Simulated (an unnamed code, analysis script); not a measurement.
## Fixed-spin-moment curve of MnPd

Aim: the energy of MnPd as its total moment is fixed at a series of values, and its answer to a field.

Method: PBE, PAW set soft_1, in the unnamed code.

## Step 1: The starting structure

Symmetry: P4/mmm, No. 123, tetragonal system. Conventional cell: a = 2.877 Å, b = 2.877 Å, c = 3.585 Å, α = 90.00°, β = 90.00°, γ = 90.00°. Nearest to Mn lie 8 Pd at 2.71 Å and 4 Mn at 2.88 Å. Nearest to Pd lie 8 Mn at 2.71 Å and 4 Pd at 2.88 Å. Farther neighbours are not listed.

## Step 2: Starting state

First a free collinear run, to see which state the typed moments lead to.

File input.yaml:

```yaml
crystal:
  lattice:
    - [2.877, 0.0, 0.0]
    - [0.0, 2.877, 0.0]
    - [0.0, 0.0, 3.585]
  atoms:
    - { symbol: Mn, position: [0.0, 0.0, 0.0], spin: 3.5 }
    - { symbol: Pd, position: [0.5, 0.5, 0.5] }
magnetization:
  spin_polarized: true
kpoints:
  mp_grid: { grid: [11, 11, 9] }
hamiltonian:
  xc: pbe
  pseudopotentials: { kind: paw, paw: { folder: soft_1 } }
scf:
  occupations: { method: fermi_dirac, width: 0.05 }
  max_iter: 120
  convergence: { dr2_threshold: 1.0e-08 }
  lower_state_search: "off"
```

Run with:

```
dft run input.yaml --threads 2 --pin off --max-ram 5120MiB --backend cpu --events-out ev --progress --plain --runs-dir out
```

Numbers of over 12 decimals in the logs are rounded to 6 here.

Output:

```text
Engine: dft, x86_64-unknown-linux-gnu
Pseudopotentials: kind: paw
Pseudopotential: Mn, paw, valence charge 15, recommended cutoff 420 eV (normal), soft_1/Mn.paw
Pseudopotential: Pd, paw, valence charge 18, recommended cutoff 420 eV (normal), soft_1/Pd.paw
Functional definition: PBE
  parameter kappa = 0.804
  parameter beta = 0.066725
  exchange = pbe_x(kappa = kappa, mu = beta*pi^2/3)
  correlation = pbe_c(beta = beta)
Crystal: 2 atoms, lattice volume = 29.674 Å³
Basis set: ecut = 420 eV, 575 PW (Γ)
Bands: 23, of which v1, the nominal top of the filled ones, is band 17 counted from 1 (16 counted from 0)
Symmetry: 16 space group operations
Space group: P4/mmm (ITA 123), of the structure as read, at distance tolerance 3.1e-5 Å
Magnetic group: BNS 123.339 (UNI 999), of the structure as read, at distance tolerance 3.1e-5 Å
k-points: 105 of 1089
Non-local potential: Mn, projectors of the file, l = 0: 3, l = 1: 2, l = 2: 3, l = 3: 1
Non-local potential: Pd, projectors of the file, l = 0: 2, l = 1: 2, l = 2: 2, l = 3: 1
PAW form: soft (Blöchl's): semilocal exchange-correlation on the pseudo side does not see the compensation charge
PAW one-centre angular grid: Mn, 590 points (default); XC on 64 Gauss nodes
PAW one-centre angular grid: Pd, 590 points (default); XC on 64 Gauss nodes
Initial density: superposition of atomic densities (chi_scale 0.1, normalization cell)
Starting moments: Σ|m| = 3.5 μB on 1 of 2 sites
Initial wavefunctions: pseudopotential atomic-orbital guess
Functional: x = pbe(κ = 0.804, μ = 0.219515), c = pbe(β = 0.066725)
SCF iter   1: F=—  HF=-10879.030418 eV  |F-HF|=—  |Δ(HF+E_count)|=         —  Δρ=3.58e-1 (↑1.99e-1 ↓3.58e-1)  dr2=1.25e2  dr2_m=3.47e0  M=1.585 μB ∫|m|=1.713 μB  β_m=0.30  ethr=3.10e-3  ⟨swp⟩=5.2  Hψ=18603  notcnv=0
preconditioner: auto → none  [metal: Δε(μ)=0.001 eV  Ē_g=8.403 eV  σ=0.050 eV  W_gap=0.01  n_scr=6 (ndim 8)  ℏωp=28.1 eV  f_vac=0.000  D(μ)=3.26/eV (n_scr^D=40)  sad-step TF]
SCF iter   2: F=—  HF=-10874.920032 eV  |F-HF|=—  |Δ(HF+E_count)|=    4.11e0  Δρ=1.87e-1 (↑1.87e-1 ↓1.11e-1)  dr2=2.30e1  dr2_m=4.42e-1  M=3.169 μB ∫|m|=3.200 μB  β_m=0.30  ethr=3.10e-3  ⟨swp⟩=3.1  Hψ=12412  notcnv=0  defer=65
SCF iter   3: F=—  HF=-10872.063291 eV  |F-HF|=—  |Δ(HF+E_count)|=    2.86e0  Δρ=6.70e-2 (↑4.49e-2 ↓6.70e-2)  dr2=1.49e0  dr2_m=5.07e-1  M=4.151 μB ∫|m|=4.182 μB  β_m=0.30  ethr=3.10e-3  ⟨swp⟩=3.0  Hψ=11412  notcnv=0  defer=228
SCF iter   4: F=—  HF=-10871.964566 eV  |F-HF|=—  |Δ(HF+E_count)|=   9.87e-2  Δρ=4.48e-2 (↑3.05e-2 ↓4.48e-2)  dr2=3.01e-1  dr2_m=3.18e-1  M=4.176 μB ∫|m|=4.223 μB  β_m=0.30  ethr=3.10e-3  ⟨swp⟩=2.0  Hψ=7445  notcnv=0  defer=218
SCF iter   5: F=—  HF=-10871.984218 eV  |F-HF|=—  |Δ(HF+E_count)|=   1.97e-2  Δρ=2.84e-2 (↑2.84e-2 ↓2.79e-2)  dr2=1.06e-2  dr2_m=2.11e-1  M=4.205 μB ∫|m|=4.265 μB  β_m=0.30  ethr=9.12e-4  ⟨swp⟩=2.7  Hψ=8502  notcnv=0  defer=220
Mixer restart at iter 5: flushing history
spin-set hold released at iteration 5 (the charge has settled, or the pull on large starting moments outlasts its swing): the magnetisation degrees of freedom join the quasi-Newton model from the next iteration; the mixer history was flushed
SCF iter   6: F=—  HF=-10872.009911 eV  |F-HF|=—  |Δ(HF+E_count)|=   2.57e-2  Δρ=2.39e-2 (↑2.11e-2 ↓2.39e-2)  dr2=1.68e-2  dr2_m=1.35e-1  M=4.247 μB ∫|m|=4.313 μB  β_m=0.65  ethr=3.22e-5  ⟨swp⟩=2.2  Hψ=7961  notcnv=0  defer=215
SCF iter   7: F=—  HF=-10872.271264 eV  |F-HF|=—  |Δ(HF+E_count)|=   2.61e-1  Δρ=4.23e-2 (↑3.23e-2 ↓4.23e-2)  dr2=2.10e0  dr2_m=2.16e-2  M=4.237 μB ∫|m|=4.337 μB  β_m=0.17  ethr=3.22e-5  ⟨swp⟩=3.0  Hψ=10812  notcnv=0  defer=213  recentre
SCF iter   8: F=—  HF=-10872.033561 eV  |F-HF|=—  |Δ(HF+E_count)|=   2.38e-1  Δρ=1.40e-2 (↑1.35e-2 ↓1.40e-2)  dr2=1.16e-3  dr2_m=5.08e-2  M=4.286 μB ∫|m|=4.365 μB  β_m=0.33  ethr=3.22e-5  ⟨swp⟩=2.9  Hψ=11559  notcnv=0  defer=184
SCF iter   9: F=—  HF=-10872.048361 eV  |F-HF|=—  |Δ(HF+E_count)|=   1.48e-2  Δρ=9.27e-4 (↑8.26e-4 ↓9.27e-4)  dr2=1.28e-4  dr2_m=1.29e-4  M=4.352 μB ∫|m|=4.451 μB  β_m=0.48  ethr=3.52e-6  ⟨swp⟩=2.0  Hψ=9370  notcnv=0  defer=191
SCF iter  10: F=—  HF=-10872.048480 eV  |F-HF|=—  |Δ(HF+E_count)|=   1.20e-4  Δρ=3.34e-4 (↑3.29e-4 ↓3.34e-4)  dr2=2.51e-5  dr2_m=1.80e-5  M=4.349 μB ∫|m|=4.448 μB  β_m=0.74  ethr=3.89e-7  ⟨swp⟩=2.4  Hψ=8006  notcnv=0  defer=191
SCF iter  11: F=—  HF=-10872.048519 eV  |F-HF|=—  |Δ(HF+E_count)|=   3.89e-5  Δρ=9.65e-5 (↑9.65e-5 ↓8.53e-5)  dr2=7.49e-6  dr2_m=8.06e-7  M=4.350 μB ∫|m|=4.450 μB  β_m=0.66  ethr=7.59e-8  ⟨swp⟩=2.0  Hψ=6566  notcnv=0  defer=191
SCF iter  12: F=—  HF=-10872.048517 eV  |F-HF|=—  |Δ(HF+E_count)|=   1.92e-6  Δρ=4.41e-5 (↑4.41e-5 ↓2.91e-5)  dr2=9.09e-7  dr2_m=5.38e-8  M=4.350 μB ∫|m|=4.450 μB  β_m=0.60  ethr=2.27e-8  ⟨swp⟩=2.3  Hψ=6868  notcnv=0  defer=191
iter 13 met the thresholds in force, and the SCF goes on: an eigenvalue changes by 0.20 meV, over its tolerance of 0.16 meV (output.eigenvalues, Limitations)
SCF iter  13: F=-10872.048517 eV  HF=-10872.048517 eV  |F-HF|=1.02e-8  |Δ(HF+E_count)|=   1.55e-7  Δρ=5.76e-6 (↑5.76e-6 ↓5.43e-6)  dr2=3.82e-9  dr2_m=6.15e-9  M=4.350 μB ∫|m|=4.450 μB  β_m=0.77  ethr=3.03e-11  ⟨swp⟩=2.0  Hψ=14088  notcnv=0
iter 14 met the thresholds in force, and the SCF goes on: an eigenvalue changes by 0.21 meV, over its tolerance of 0.16 meV (output.eigenvalues, Limitations)
SCF iter  14: F=-10872.048517 eV  HF=-10872.048517 eV  |F-HF|=1.48e-9  |Δ(HF+E_count)|=   1.49e-8  Δρ=1.50e-6 (↑1.32e-6 ↓1.50e-6)  dr2=2.18e-9  dr2_m=1.70e-10  M=4.350 μB ∫|m|=4.450 μB  β_m=1.00  ethr=1.16e-11  ⟨swp⟩=1.0  Hψ=13619  notcnv=0
Mixer restart at iter 14: flushing history
SCF iter  15: F=-10872.048517 eV  HF=-10872.048517 eV  |F-HF|=7.99e-8  |Δ(HF+E_count)|=   1.08e-8  Δρ=8.26e-6 (↑6.57e-6 ↓8.26e-6)  dr2=8.32e-8  dr2_m=4.49e-10  M=4.350 μB ∫|m|=4.450 μB  β_m=1.00  ethr=6.61e-12  ⟨swp⟩=2.0  Hψ=7984  notcnv=0  defer=191  κ⁻¹=1.0e0(r=1)
SCF iter  16: F=-10872.048517 eV  HF=-10872.048517 eV  |F-HF|=2.56e-10  |Δ(HF+E_count)|=   1.05e-8  Δρ=5.77e-7 (↑4.20e-7 ↓5.77e-7)  dr2=2.97e-10  dr2_m=1.36e-11  M=4.350 μB ∫|m|=4.450 μB  ethr=6.61e-12  ⟨swp⟩=1.0  Hψ=13704  notcnv=0
SCF 1 converged in 16 iterations: F = -10872.048517 eV  dr2 = 2.97e-10
  greatest PAW one-centre occupation: 1.000 electrons in one spin orbital (limit 2), on the Mn atom at site 0 (counted from 0), in its partial waves of l = 1
SCF converged after 16 iterations
an eigenvalue changed by more than its tolerance at an iteration that met the thresholds in force, so the SCF went on 2 times, its first undamped step at iteration 14: the last check found none over its tolerance
Magnetization: 4.3501 μB (18.6750 up, 14.3250 down)
Absolute magnetization: 4.4502 μB (∫|ρ↑−ρ↓|, with the PAW one-centre terms)
Spin contamination: 0.0959 ħ² per cell (⟨S²⟩ above its minimum at these occupations)
Per-site moments (μB) at R_I (Å): [(3.893031, 1.118447), (0.353459, 1.118447)]
Free energy (F): -10872.048517 eV
Harris-Foulkes:  -10872.048517 eV  (|F-HF|=2.56e-10)
Internal energy: -10872.038525 eV  (E = F + TS)
E sigma→0 (E₀):  -10872.043521 eV
Entropy (-TS):   -0.009992 eV (-4.996 meV/atom)
Fermi energy:    17.318917 eV
--- Per-component energies (eV) ---
  E_band       = -395.715764
  E_kinetic    = 763.105904
  E_local      = -4006.503874  (includes V_loc(G=0)·N_el)
  E_nonlocal   = 832.373781
  E_hartree    = 1553.743295
  E_xc         = -246.763724
  E_vxc        = -313.469646  (∫ρ·V_xc dr)
  E_paw        = -5140.105918  (= ΣΔE_a)
  E_vpaw       = -778.708494  (= ΣTr[D̂ρ^β])
  E_aug_tail   = 0.000334  (compensation charges beyond the density's cutoff)
  E_ewald      = -4627.888324
  E_smearing   = -0.009992  (= −TS)
  E_closure    = 0.000000  (closes the sum)
  Σ components = -10872.048517   (vs F -10872.048517, Δ=0.00e0)
```

The job ended after 14 s (2 threads of Intel Xeon at 2.50GHz (Skylake/Cascade Lake), shared host; peak memory 0.38 GiB).

The column dr2 measures how far the density is from self-consistency, as an energy; F and HF (Harris–Foulkes) agree once it is small.

Spin moment in the atom's sphere by atom:

| atom | spin moment in the atom's sphere (μB) |
| --- | --- |
| Mn1 | 3.89 |
| Pd2 | 0.35 |

Tables count atoms from 1; parts of the log count from 0.

The run ends ferromagnetic, with a net moment of 4.35 μB a cell. With one Mn atom carrying the moment, parallel order of its images is forced by the cell, not found.

## Step 3: The same state on a denser mesh

Levels at the Fermi energy are partly filled, so moments and energy differences can hang on the k-mesh, and the state is solved again on a denser one.

input.yaml, the sections that differ from step 2:

```yaml
crystal:
  lattice:
    - [2.877, 0.0, 0.0]
    - [0.0, 2.877, 0.0]
    - [0.0, 0.0, 3.585]
  atoms:
    - { symbol: Mn, position: [0.0, 0.0, 0.0], spin: 3.89 }
    - { symbol: Pd, position: [0.5, 0.5, 0.5] }
kpoints:
  mp_grid: { grid: [13, 13, 11] }
basis:
  ecutwfc: 420.0
checkpoint:
  read: start
  write: ck
  compress: false
  write_wavefunctions: false
  write_every: 100000
# magnetization, hamiltonian, scf: as in step 2
```

Output:

```text
[...]
SCF converged after 7 iterations
Magnetization: 4.3436 μB (18.6718 up, 14.3282 down)
Absolute magnetization: 4.4464 μB (∫|ρ↑−ρ↓|, with the PAW one-centre terms)
[...]
Per-site moments (μB) at R_I (Å): [(3.887728, 1.118447), (0.354482, 1.118447)]
Free energy (F): -10872.052767 eV
[...]
Internal energy: -10872.045755 eV  (E = F + TS)
E sigma→0 (E₀):  -10872.049261 eV
Entropy (-TS):   -0.007012 eV (-3.506 meV/atom)
Fermi energy:    17.316395 eV
[...]
```

The job ended after 10 s (2 threads; peak memory 0.43 GiB; 18 s of CPU time).

Spin moment in the atom's sphere by atom:

| atom | spin moment in the atom's sphere (μB) |
| --- | --- |
| Mn1 | 3.89 |
| Pd2 | 0.35 |

The run ends ferromagnetic, with a net moment of 4.34 μB a cell, against 4.35 μB on the first mesh.

## Step 4: The non-magnetic reference

The state without spin is the zero of E(M).

input.yaml, the sections that differ from step 3:

```yaml
crystal:
  lattice:
    - [2.877, 0.0, 0.0]
    - [0.0, 2.877, 0.0]
    - [0.0, 0.0, 3.585]
  atoms:
    - { symbol: Mn, position: [0.0, 0.0, 0.0] }
    - { symbol: Pd, position: [0.5, 0.5, 0.5] }
scf:
  occupations: { method: fermi_dirac, width: 0.05 }
  max_iter: 120
  convergence: { dr2_threshold: 1.0e-08 }
# kpoints, hamiltonian, basis: as in step 3
# magnetization: removed
# checkpoint: removed
```

Run with:

```
dft run input.yaml --threads 1 --pin off --max-ram 2560MiB --backend cpu --events-out ev --progress --plain --runs-dir out
```

Output:

```text
[...]
Crystal: 2 atoms, lattice volume = 29.674 Å³
Basis set: ecut = 420 eV, 575 PW (Γ)
Bands: 21, of which v1, the nominal top of the filled ones, is band 17 counted from 1 (16 counted from 0)
Symmetry: 16 space group operations
[...]
k-points: 168 of 1859
[...]
SCF iter   1: F=—  HF=-10898.795447 eV  |F-HF|=—  |Δ(HF+E_count)|=         —  Δρ=8.78e-1  dr2=3.27e2  ethr=3.10e-3  ⟨swp⟩=4.4  Hψ=13256  notcnv=0
[...]
SCF iter  11: F=-10870.756016 eV  HF=-10870.756016 eV  |F-HF|=7.46e-11  |Δ(HF+E_count)|=  2.98e-10  Δρ=1.02e-6  dr2=1.36e-10  ethr=1.08e-11  ⟨swp⟩=1.0  Hψ=7889  notcnv=0
SCF 1 converged in 11 iterations: F = -10870.756016 eV  dr2 = 1.36e-10
[...]
SCF converged after 11 iterations
Free energy (F): -10870.756016 eV
[...]
Internal energy: -10870.706140 eV  (E = F + TS)
E sigma→0 (E₀):  -10870.731078 eV
Entropy (-TS):   -0.049876 eV (-24.938 meV/atom)
Fermi energy:    16.860480 eV
[...]
```

The job ended after 11 s (1 thread; peak memory 0.38 GiB).

The free collinear run lies 1297 meV below it.

## Step 5: Without spin, levels printed

Edit input.yaml of step 4 so:

```diff
@@ -19 +19,3 @@
   ecutwfc: 420.0
+output:
+  eigenvalues: true
```

Output:

```text
[...]
Crystal: 2 atoms, lattice volume = 29.674 Å³
Basis set: ecut = 420 eV, 575 PW (Γ)
Bands: 21, of which v1, the nominal top of the filled ones, is band 17 counted from 1 (16 counted from 0)
Symmetry: 16 space group operations
[...]
k-points: 168 of 1859
[...]
Fermi energy:    16.860480 eV
[...]
--- Band table (eV; the first three rows and the last of 168) ---
  k-point 0: bands = [... 13 lower, 15.1121, 15.9274, 16.7918, 17.5288, 17.6568, 17.6568, 21.2773, 27.8349]
  k-point 1: bands = [... 13 lower, 15.1273, 15.8773, 16.7559, 17.5088, 17.5748, 17.5748, 20.7224, 28.0540]
  k-point 2: bands = [... 13 lower, 15.1694, 15.7389, 16.6426, 17.3589, 17.3589, 17.4537, 19.4955, 28.6812]
  k-point 167: bands = [... 13 lower, 15.2232, 15.3461, 16.2229, 17.0899, 17.7718, 23.3808, 24.1385, 24.4583]
[key lines of the parts left out:]
SCF converged after 11 iterations
Free energy (F): -10870.756016 eV
```

Wall time 13 s (1 thread); peak memory 0.37 GiB.

## Step 6: Total moment fixed at 0.556 μB

Two Fermi levels, one a spin, hold the total moment exactly, which reaches states that a free run would leave.

input.yaml, the sections that differ from step 5:

```yaml
crystal:
  lattice:
    - [2.877, 0.0, 0.0]
    - [0.0, 2.877, 0.0]
    - [0.0, 0.0, 3.585]
  atoms:
    - { symbol: Mn, position: [0.0, 0.0, 0.0], spin: 0.556 }
    - { symbol: Pd, position: [0.5, 0.5, 0.5] }
magnetization:
  spin_polarized: true
  initial_magnetization: 0.556
  spin_locking: { lock_magnetization: hard }
scf:
  occupations: { method: fermi_dirac, width: 0.05 }
  max_iter: 120
  convergence: { dr2_threshold: 1.0e-08 }
  lower_state_search: "off"
# kpoints, hamiltonian, basis: as in step 5
# output: removed
```

Output:

```text
[...]
Crystal: 2 atoms, lattice volume = 29.674 Å³
Basis set: ecut = 420 eV, 575 PW (Γ)
Bands: 21, of which v1, the nominal top of the filled ones, is band 17 counted from 1 (16 counted from 0)
Symmetry: 16 space group operations
[...]
k-points: 168 of 1859
[...]
Starting moments: Σ|m| = 0.556 μB on 1 of 2 sites
[...]
SCF iter   1: F=—  HF=-10880.751445 eV  |F-HF|=—  |Δ(HF+E_count)|=         —  Δρ=3.35e-1 (↑3.02e-1 ↓3.35e-1)  dr2=1.77e2  dr2_m=8.01e-2  M=0.556 μB ∫|m|=0.556 μB  β_m=0.30  ethr=3.10e-3  ⟨swp⟩=4.7  Hψ=26354  notcnv=0
[...]
SCF iter  21: F=-10870.871427 eV  HF=-10870.871427 eV  |F-HF|=2.93e-10  |Δ(HF+E_count)|=   3.36e-9  Δρ=1.19e-6 (↑1.19e-6 ↓8.24e-7)  dr2=1.00e-10  dr2_m=2.59e-10  M=0.556 μB ∫|m|=0.945 μB  ethr=3.03e-11  ⟨swp⟩=1.2  Hψ=15717  notcnv=0
SCF 1 converged in 21 iterations: F = -10870.871427 eV  dr2 = 1.00e-10
[...]
SCF converged after 21 iterations
Stability checked in part: among states of this total moment the steps that led to this state did not find it unstable. No probe was made; neither looks for a lower state of another moment (fixed_total_moment; see scf.lower_state_search)
Magnetization: 0.5560 μB (16.7780 up, 16.2220 down)
Absolute magnetization: 1.0157 μB (∫|ρ↑−ρ↓|, with the PAW one-centre terms)
[...]
Per-site moments (μB) at R_I (Å): [(0.675600, 1.118447), (-0.096535, 1.118447)]
Free energy (F): -10870.871427 eV
[...]
Internal energy: -10870.836921 eV  (E = F + TS)
E sigma→0 (E₀):  -10870.854174 eV
Entropy (-TS):   -0.034507 eV (-17.253 meV/atom)
Fermi energy:    16.913711 (↑ 16.701741, ↓ 17.125682) eV
[...]
```

The job ended after 31 s (1 thread; peak memory 0.41 GiB).

The energy is -115 meV from the state without spin, and the largest site carries 0.676 μB.

## Step 7: Total moment fixed at 1.111 μB

input.yaml, the sections that differ from step 6:

```yaml
crystal:
  lattice:
    - [2.877, 0.0, 0.0]
    - [0.0, 2.877, 0.0]
    - [0.0, 0.0, 3.585]
  atoms:
    - { symbol: Mn, position: [0.0, 0.0, 0.0], spin: 1.111 }
    - { symbol: Pd, position: [0.5, 0.5, 0.5] }
magnetization:
  spin_polarized: true
  initial_magnetization: 1.111
  spin_locking: { lock_magnetization: hard }
# kpoints, hamiltonian, scf, basis: as in step 6
```

Output:

```text
[...]
Crystal: 2 atoms, lattice volume = 29.674 Å³
Basis set: ecut = 420 eV, 575 PW (Γ)
Bands: 22, of which v1, the nominal top of the filled ones, is band 17 counted from 1 (16 counted from 0)
Symmetry: 16 space group operations
[...]
k-points: 168 of 1859
[...]
Starting moments: Σ|m| = 1.111 μB on 1 of 2 sites
[...]
Magnetization: 1.1110 μB (17.0555 up, 15.9445 down)
Absolute magnetization: 1.4104 μB (∫|ρ↑−ρ↓|, with the PAW one-centre terms)
[...]
Per-site moments (μB) at R_I (Å): [(1.217659, 1.118447), (-0.076334, 1.118447)]
Free energy (F): -10871.005532 eV
[...]
Internal energy: -10870.976237 eV  (E = F + TS)
E sigma→0 (E₀):  -10870.990884 eV
Entropy (-TS):   -0.029295 eV (-14.648 meV/atom)
Fermi energy:    16.896638 (↑ 16.633977, ↓ 17.159298) eV
[...]
[key lines of the parts left out:]
SCF converged after 16 iterations
```

It took 25 s on 1 thread; peak memory 0.42 GiB.

The energy is -250 meV from the state without spin, and the largest site carries 1.22 μB.

## Step 8: Total moment fixed at 2.778 μB

input.yaml, the sections that differ from step 7:

```yaml
crystal:
  lattice:
    - [2.877, 0.0, 0.0]
    - [0.0, 2.877, 0.0]
    - [0.0, 0.0, 3.585]
  atoms:
    - { symbol: Mn, position: [0.0, 0.0, 0.0], spin: 2.778 }
    - { symbol: Pd, position: [0.5, 0.5, 0.5] }
magnetization:
  spin_polarized: true
  initial_magnetization: 2.778
  spin_locking: { lock_magnetization: hard }
# kpoints, hamiltonian, scf, basis: as in step 7
```

Output:

```text
[...]
Crystal: 2 atoms, lattice volume = 29.674 Å³
Basis set: ecut = 420 eV, 575 PW (Γ)
Bands: 22, of which v1, the nominal top of the filled ones, is band 17 counted from 1 (16 counted from 0)
Symmetry: 16 space group operations
[...]
k-points: 168 of 1859
[...]
Starting moments: Σ|m| = 2.778 μB on 1 of 2 sites
[...]
Magnetization: 2.7780 μB (17.8890 up, 15.1110 down)
Absolute magnetization: 3.0046 μB (∫|ρ↑−ρ↓|, with the PAW one-centre terms)
[...]
Per-site moments (μB) at R_I (Å): [(2.734396, 1.118447), (0.059335, 1.118447)]
Free energy (F): -10871.506207 eV
[...]
Internal energy: -10871.470849 eV  (E = F + TS)
E sigma→0 (E₀):  -10871.488528 eV
Entropy (-TS):   -0.035359 eV (-17.679 meV/atom)
Fermi energy:    17.006070 (↑ 16.627069, ↓ 17.385071) eV
[...]
[key lines of the parts left out:]
SCF converged after 16 iterations
```

Elapsed: 26 s, on 1 thread; peak memory 0.42 GiB.

The energy is -750 meV from the state without spin, and the largest site carries 2.73 μB.

(Continued in part 2 of 2.)

[Logs and program files are shortened in this print: banners, set-up blocks, solver, clock and traceback lines can be left out without a mark of their own.]

[Logs are printed without paths, hosts, clocks, repeated set-up lines and the standing remarks that a program may print on its own settings, such as how far it seeks lower states.]

[Hosts, paths, dates, database ids (printed as entryN), source tags and the programs' standing remarks are cut or masked in the printed files.]
